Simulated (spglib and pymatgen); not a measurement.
# La2Al3Cu7 in P2/m

Space group P2/m (No. 10); a = 5.259 Å, b = 4.171 Å, c = 9.007 Å, α = γ = 90.00°, β = 90.57°

```tsv
atom	site	symmetry	x	y	z
La	2m	m	0.2468	0.0000	0.2520
Al	2n	m	0.7380	0.5000	0.2558
Al	1b	2/m	0.0000	0.5000	0.0000
Cu	2m	m	0.7445	0.0000	0.0828
Cu	2m	m	0.2484	0.0000	0.5819
Cu	1h	2/m	0.5000	0.5000	0.5000
Cu	1e	2/m	0.5000	0.5000	0.0000
Cu	1f	2/m	0.0000	0.5000	0.5000
```

Problem. Do the factor-group analysis of the Γ-point phonons.

Solution. Point group 2/m, 12 atoms in the primitive cell, 36 modes. Γ = 8Ag + 4Bg + 8Au + 16Bu. Acoustic: Au + 2Bu. IR active: 7Au + 14Bu. Raman active: 8Ag + 4Bg. Silent: none. (Labels as in phonopy's character tables, standard setting.)

Coordinates from mp-1223301 of the Materials Project (computed, not measured). Worked out with spglib and pymatgen to 0.01 Å.
